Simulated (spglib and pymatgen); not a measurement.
Space group P6₃/mmc (No. 194); a = b = 4.4394 Å, c = 15.9795 Å, α = β = 90.00°, γ = 120.00°

```
atom  site  symmetry       x       y       z
----  ----  --------  ------  ------  ------
Ho      2b      -6m2  0.0000  0.0000  0.2500
Ho      2a      -3m.  0.0000  0.0000  0.0000
Zn      4f       3m.  0.3333  0.6667  0.1627
Sn      4f       3m.  0.6667  0.3333  0.1138
```

All Ho atoms are moved by 0.15 Å along [111], the rest is kept.

Question: What space group results, and how do the sites split?

Answer: Monoclinic, point group m (order 2, from 24), Pearson symbol mS24. (No energy is implied.) Sites in one of the equivalent settings:

Space group Cc (No. 9); a = 4.4394 Å, b = 7.6892 Å, c = 15.9795 Å, α = β = γ = 90.00°

```
atom  site  symmetry       x       y       z
----  ----  --------  ------  ------  ------
Ho      4a         1  0.0090  0.0000  0.2590
Ho      4a         1  0.0090  0.0000  0.0090
Zn      4a         1  0.0000  0.6667  0.1627
Zn      4a         1  0.0000  0.6667  0.3373
Sn      4a         1  0.0000  0.3333  0.1138
Sn      4a         1  0.0000  0.3333  0.3862
```

Coordinates from mp-1212106 of the Materials Project (computed, not measured). By spglib and pymatgen, symprec 0.01 Å.
